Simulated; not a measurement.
In doubt: masses and optical values from hybrid runs of this build are listed as unsure (in some of the runs), which bears on the screening that GW takes from such a start.

System: MoS2/WS2 (heterobilayer).

The cell holds 6 atoms: 1 Mo, 4 S and 1 W. Its edges and angles: a = 3.119 Å, b = 3.119 Å, c = 41.100 Å, α = 90.0°, β = 90.0°, γ = 120.0°. Regions: layer 1 (MoS2), 3 atoms (1 Mo and 2 S); layer 2 (WS2), 3 atoms (1 W and 2 S). Vacuum lies along c.

```xyz
6
Lattice="3.1191 0.0000 0.0000 -1.5596 2.7012 0.0000 0.0000 0.0000 41.1000" Properties=species:S:1:pos:R:3
Mo    0.0000    1.8008   17.6288
S     1.5596    0.9004   19.1871
S     1.5596    0.9004   16.0655
W     1.5596    0.9004   23.4614
S     0.0000    0.0000   25.0345
S     0.0000    0.0000   21.8896
```

The structure was relaxed with PBEsol-D3(BJ). The runs that relaxed it are not among those shown. Spin-orbit coupling is left out unless a run names it. PAW set soft_1, made with PBE.

Gaps computed with an electronic-structure code without a self-energy: HSE06 1.66 eV.

Q: What gap should G0W0 on HSE06 give (9×9×1 mesh, 312 empty bands, screening to 54 eV, default PAW files)?

About 2.01 eV: on its mesh the run moves the gap from 1.66 eV by +0.35 eV. A band edge moves to another state on the way. Bands and cutoff are finite, so the gap is not at the basis limit. The miss can reach some tenths of an eV and take either sign; the mesh is an error of its own. The mesh in the plane is coarse for a sheet; gap and any exciton binding can still move on denser ones. The many-body steps are scalar-relativistic: spin-orbit coupling is not in them.

Wall times in the study that this comes from, which may hold more runs than are used here (HSE06, MoWS4, 6 atoms, k-mesh 9×9×1, cutoff 420 eV), all on 1 × NVIDIA H100 80GB HBM3 (shared by up to 6 runs) with 3 threads of AMD EPYC 7R13 (Zen 3), shared host:

| run | empty bands | screening cutoff | frequencies | wall time |
| --- | --- | --- | --- | --- |
| SCF and bands | – | – | – | 44 s |
| G0W0 | 312 | 54 eV | contour deformation | 3.2 min |

[Paths, hosts, dates, memory and timing lines, banners, echoed tables and standing remarks are left out of the program output.]

[Logs are printed without paths, hosts, clocks, repeated set-up lines and the standing remarks that a program may print on its own settings, such as how far it seeks lower states.]

[Runs of the session that timed out or met a known fault of the program may be left out.]

[Cells called generated may have been cut or substituted from an entry of the Crystallography Open Database or the Materials Project.]

[Hosts, paths, dates, database ids (printed as entryN), source tags and the programs' standing remarks are cut or masked in the printed files.]
